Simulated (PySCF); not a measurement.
Gas-phase reaction: 3 H₃SiSiCl₃ + (H₂SiO)₃ ⇌ 2 c-Si₃H₆ + 3 SiCl₃ + 3 OH

Computed with PySCF and rigid-rotor harmonic-oscillator thermochemistry at 1 bar. † marks an energy on the PBE0/def2-TZVP geometry and frequencies; other levels use their own. MP2 freezes the core. 6-31G* has spherical d functions here. Open shells (unrestricted): SiCl₃ (multiplicity 2), OH (multiplicity 2, electronic degeneracy 4); the rest are closed-shell singlets. Spin-orbit splitting is ignored; it lowers the true energy and changes the entropy of OH. B3LYP is the form with VWN-RPA correlation. H₃SiSiCl₃, (H₂SiO)₃, c-Si₃H₆: computed as isolated molecules; such fragments, hydroxides, amides, oligomers or adducts are transient or little studied in the gas. MP2 isn't extrapolated to the basis-set limit; its ΔH°(298 K) is 2169.9 kJ in def2-SVP and 2295.0 kJ in def2-TZVPP. The harmonic model lacks anharmonicity and excited electronic states, which grow with temperature; levels with a mode under 35 cm⁻¹ are left out. Internal rotation in H₃SiSiCl₃ is treated as a harmonic vibration of one conformer, which makes the entropy rough. Soft modes under 120 cm⁻¹ make the harmonic entropy rough for (H₂SiO)₃.

ΔH° and ΔS° at 298 K: B3LYP/6-31G* 2073 kJ, 643 J/K; HF/6-31G* 1834 kJ, 645 J/K; MP2/def2-TZVPP† 2295 kJ, 646 J/K; PBE/def2-SVP 2019 kJ, 642 J/K; PBE0/def2-TZVP 2062 kJ, 646 J/K; r2SCAN/def2-TZVP† 2093 kJ, 646 J/K.

Q: With the heat capacities included, give log10 K (1 bar) at 500, 800, 1000, 1200, 1800 K from B3LYP/6-31G*, HF/6-31G*, MP2/def2-TZVPP†, PBE/def2-SVP, PBE0/def2-TZVP, r2SCAN/def2-TZVP†.

A: 
```
T (K)  B3LYP/6-31G*  HF/6-31G*  MP2/def2-TZVPP†  PBE/def2-SVP  PBE0/def2-TZVP  r2SCAN/def2-TZVP†
-----  ------------  ---------  ---------------  ------------  --------------  -----------------
500          -182.8     -157.7           -205.9        -177.3          -181.5             -184.8
800          -101.5      -85.8           -115.9         -98.1          -100.7             -102.7
1000          -74.6      -61.9            -86.0         -71.9           -73.8              -75.5
1200          -56.6      -46.0            -66.2         -54.4           -56.0              -57.4
1800          -27.0      -19.9            -33.4         -25.7           -26.6              -27.5
```
